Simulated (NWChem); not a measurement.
```json
[
 {"": "A", "SMILES": "ClC(=C)[SiH3]", "formula": "C2H5ClSi", "geometry optimised at": "PBE0/def2-SVP"},
 {"": "B", "SMILES": "C=C(F)[SiH3]", "formula": "C2H5FSi", "geometry optimised at": "PBE0/def2-SVP"},
 {"": "C", "SMILES": "C=C([SiH3])Br", "formula": "C2H5BrSi", "geometry optimised at": "PBE0/def2-SVP"},
 {"": "D", "SMILES": "C([SiH3])(=C)I", "formula": "C2H5ISi", "geometry optimised at": "PBE0/def2-SVP"}
]
```

Question: Rank by lowest singlet excitation energy, lowest first, as NWChem gives it at PBE0/def2-SVPD, TDA; def2 core potentials past Kr.

Answer: D (4.69 eV), C (5.74 eV), A (6.30 eV), B (6.95 eV)
